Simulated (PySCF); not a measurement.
BH3Na, SMILES [BH3-][Na], charge -1. Coordinates come from a PBE-D3(BJ)/def2-TZVPD optimisation.

Question: Give the equilibrium geometry at PBE-D3(BJ)/def2-TZVPD (PySCF confirms it by a frequency run) as a Z-matrix, and its point group. (The exact figures need the calculation; the answer reports its results.)

Answer: point group C3v.
```
B
H 1 1.2132
H 1 1.2132 2 119.48
H 1 1.2132 2 119.48 3 -165.76
Na 1 2.7086 2 94.14 3 97.12
```
Charge -1, spin multiplicity 1.
